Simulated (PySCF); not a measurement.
Gas-phase reaction: 2 CH₃I + 2 C₂H₃ (vinyl) → I₂ + 6 CH₂

Computed with PySCF and rigid-rotor harmonic-oscillator thermochemistry at 1 bar. † marks an energy on the PBE0/def2-TZVP geometry and frequencies. Open shells (unrestricted): C₂H₃ (vinyl) (multiplicity 2), CH₂ (multiplicity 3); the rest are closed-shell singlets. B3LYP is the form with VWN-RPA correlation. I: scalar-relativistic def2 core potential, no spin-orbit coupling. The harmonic model lacks anharmonicity and excited electronic states, which grow with temperature; levels with a mode under 35 cm⁻¹ are left out.

ΔH° and ΔS° at 298 K: B3LYP/def2-TZVP† 1757 kJ, 458 J/K; M06-2X/def2-TZVP† 1735 kJ, 458 J/K; PBE/def2-TZVP† 1810 kJ, 458 J/K; PBE0/def2-QZVP† 1739 kJ, 458 J/K.

Q: With the heat capacities included, give log10 K (1 bar) at 800, 1200, 1800, 2000, 2500 K from B3LYP/def2-TZVP†, M06-2X/def2-TZVP†, PBE/def2-TZVP†, PBE0/def2-QZVP†.

A: 
```
T (K)  B3LYP/def2-TZVP†  M06-2X/def2-TZVP†  PBE/def2-TZVP†  PBE0/def2-QZVP†
-----  ----------------  -----------------  --------------  ---------------
800               -90.0              -88.6           -93.5            -88.8
1200              -51.5              -50.6           -53.8            -50.7
1800              -26.0              -25.4           -27.6            -25.5
2000              -21.0              -20.4           -22.4            -20.5
2500              -12.0              -11.5           -13.1            -11.6
```
